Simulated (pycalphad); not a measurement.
# Effect of Ti content in Ta-Ti

Computed with pycalphad from the COST 507 light-alloy database (1999), at 1 atm. The data set is of 1999 and partly superseded. Phase fractions are per mole of atoms. Diffusion is slow at the low end, where real alloys seldom reach equilibrium.

```json
[
 {"alloy": "Ta-3.625Ti (wt.%)", "liquidus (K)": "3092", "first solid": "bcc", "solidus (K)": "2907", "phases at 1100 K": "bcc 1.00"},
 {"alloy": "Ta-8.064Ti (wt.%)", "liquidus (K)": "2893", "first solid": "bcc", "solidus (K)": "2657", "phases at 1100 K": "bcc 1.00"},
 {"alloy": "Ta-13.62Ti (wt.%)", "liquidus (K)": "2703", "first solid": "bcc", "solidus (K)": "2475", "phases at 1100 K": "bcc 1.00"},
 {"alloy": "Ta-20.79Ti (wt.%)", "liquidus (K)": "(withheld)", "first solid": "bcc", "solidus (K)": "(withheld)", "phases at 1100 K": "bcc 1.00"}
]
```

Complete the blanks.


- Ta-20.79Ti (wt.%), liquidus (K): 2529
- Ta-20.79Ti (wt.%), solidus (K): 2336
